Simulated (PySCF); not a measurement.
cyanogen (C₂N₂), singlet, at a GFN2-xTB geometry. Base run: PBE0/STO-3G (PySCF).

Geometry (Å):
```xyz
4

N      0.0000     0.0000    -1.8351
C      0.0000     0.0000    -0.6891
C      0.0000     0.0000     0.6891
N      0.0000     0.0000     1.8351
```
All else is at PySCF's defaults.
Base energy -183.04392 Eh.

Variants of this job, named by their change:

```json
[
 {"change": "base", "ΔE vs base (kcal/mol)": "0.000", "<S^2>": "0.000", "SCF cycles": "7"},
 {"change": "charge = 0; multiplicity = 5", "ΔE vs base (kcal/mol)": "272.5", "<S^2>": "6.003", "SCF cycles": "8"},
 {"change": "charge = 0; multiplicity = 3", "ΔE vs base (kcal/mol)": "139.7", "<S^2>": "2.002", "SCF cycles": "10"},
 {"change": "charge = 2; multiplicity = 1", "ΔE vs base (kcal/mol)": "828.3", "<S^2>": "0.000", "SCF cycles": "7"},
 {"change": "charge = 1; multiplicity = 2; reference = restricted open-shell", "ΔE vs base (kcal/mol)": "293.3", "<S^2>": "0.750", "SCF cycles": "7"},
 {"change": "charge = 1; multiplicity = 4; reference = restricted open-shell", "ΔE vs base (kcal/mol)": "428.2", "<S^2>": "3.750", "SCF cycles": "8"},
 {"change": "charge = 1; multiplicity = 4", "ΔE vs base (kcal/mol)": "426.0", "<S^2>": "3.773", "SCF cycles": "8"},
 {"change": "charge = 1; multiplicity = 2", "ΔE vs base (kcal/mol)": "292.0", "<S^2>": "0.766", "SCF cycles": "10"},
 {"change": "charge = -1; multiplicity = 2", "ΔE vs base (kcal/mol)": "88.6", "<S^2>": "0.757", "SCF cycles": "9"},
 {"change": "reference = unrestricted", "ΔE vs base (kcal/mol)": "0.000", "<S^2>": "0.000", "SCF cycles": "8"}
]
```

Open shells are given as the SCF converged; they aren't shown to be the lowest states, and a large step between rows can be another state.

All states are at the same geometry, so the differences are vertical. Another spin state of an ion may lie lower. Anions depend strongly on diffuse functions, and one that lies above the neutral species isn't bound at this level. A row whose <S^2> is well above S(S+1) is a mixture of spin states.
